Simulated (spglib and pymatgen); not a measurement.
**Sr2NbFeO6: one structure**

A powder of Sr2NbFeO6 is cubic.

Simulated powder pattern, Ag Kα, λ = 0.560885 Å (kinematic, ideal powder, no thermal factors, no anomalous dispersion; the 18 strongest lines at most, above 1 %, up to 2θ = 30°):

| 2θ (°) | I/Imax (%) |
|---|---|
| 6.92 | 3.2 |
| 11.31 | 100 |
| 13.27 | 1.9 |
| 13.87 | 6.4 |
| 16.03 | 40 |
| 19.66 | 45 |
| 22.74 | 26 |
| 25.47 | 21 |
| 26.73 | 1.9 |
| 27.94 | 8.8 |

**Question.** Index the lines and give the lattice centring and cell parameters.

**Answer.** With 1/d² = (h² + k² + l²)/a², the values of sin²θ stand in the ratios 3 : 8 : 11 : 12 : 16 : 24 : 32 : 40 : 44 : 48. Centring F, a = 8.047 Å, b = 8.047 Å, c = 8.047 Å, α = 90.00°, β = 90.00°, γ = 90.00°. Lines: 6.92° (111), 11.31° (220), 13.27° (311), 13.87° (222), 16.03° (400), 19.66° (422), 22.74° (440), 25.47° (620), 26.73° (622), 27.94° (444). The structure behind the pattern has space group Fm-3m (No. 225); the lines alone need not fix it.

Structure: Materials Project mp-1218741, relaxed with DFT. Analysis: spglib and pymatgen, 0.01 Å.
